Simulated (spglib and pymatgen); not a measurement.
A powder of Gd(NiAs)2 is tetragonal.

Simulated powder pattern, Fe Kα, λ = 1.93735 Å (kinematic, ideal powder, no thermal factors, no anomalous dispersion; the 18 strongest lines at most, above 1 %, up to 2θ = 90°):

```tsv
2θ (°)	I/Imax (%)
30.07	8.3
39.73	29
44.57	100
46.06	5.3
46.17	90
57.45	62
62.42	7.9
66.03	26
66.20	2.2
75.50	45
76.58	4.8
85.39	22
85.63	21
```

Q: What lattice and cell parameters give these lines?

A: Centring I, a = 4.031 Å, b = 4.031 Å, c = 9.905 Å, α = 90.00°, β = 90.00°, γ = 90.00°. Lines: 30.07° (101), 39.73° (110), 44.57° (103), 46.06° (004), 46.17° (112), 57.45° (200), 62.42° (114), 66.03° (105), 66.20° (211), 75.50° (213), 76.58° (204), 85.39° (116), 85.63° (220). The structure behind the pattern has space group I4/mmm (No. 139); the lines alone need not fix it.

The structure is the DFT-relaxed one (GGA, GGA+U or r2SCAN) of Materials Project entry mp-582433. Worked out with spglib and pymatgen to 0.01 Å.
